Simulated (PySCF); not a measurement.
Gas-phase reaction: CH₃CO (acetyl) + CH₃OH ⇌ COOH + 2 CH₃

Method: PySCF energies plus ideal-gas RRHO corrections (1 bar). The comparison is the NASA 1993 polynomial table, which mixes measured and estimated data. After a fit of one offset per element over all species, the range-separated, M06-2X, PBE0/def2-QZVP and CCSD(T)/def2-TZVPP enthalpies, where run, lie to one side of the table for COOH (+33 kJ/mol): a fault of the table's entry, another state or a shared error of the levels is possible; this was not checked at source. † marks an energy on the PBE0/def2-TZVP geometry and frequencies. MP2 and CCSD(T) freeze the core. Open shells (unrestricted): CH₃CO (acetyl) (multiplicity 2), COOH (multiplicity 2), CH₃ (multiplicity 2); the rest are closed-shell singlets. MP2 isn't extrapolated to the basis-set limit. CCSD(T) isn't extrapolated to the basis-set limit. The table's entry may be an old estimate for CH₃CO (acetyl), COOH (not checked at source).

```
level                ΔH°(298 K), kJ
-------------------  --------------
table                         304.3
CCSD(T)/def2-SVP†             305.1
CCSD(T)/def2-TZVPP†           316.3
M06-2X/def2-TZVP†             327.8
MP2/def2-SVP†                   [?]
MP2/def2-TZVPP†               329.5
PBE0/def2-SVP†                313.4
LDA/def2-TZVP†                  [?]
ωB97M-V/def2-TZVP†              [?]
ωB97X-V/def2-TZVP†              [?]
```

### Question
Some entries are withheld; supply them.

### Answer

- MP2/def2-SVP†, ΔH°(298 K), kJ: 313.6
- LDA/def2-TZVP†, ΔH°(298 K), kJ: 387.1
- ωB97M-V/def2-TZVP†, ΔH°(298 K), kJ: 327.5
- ωB97X-V/def2-TZVP†, ΔH°(298 K), kJ: 330.8
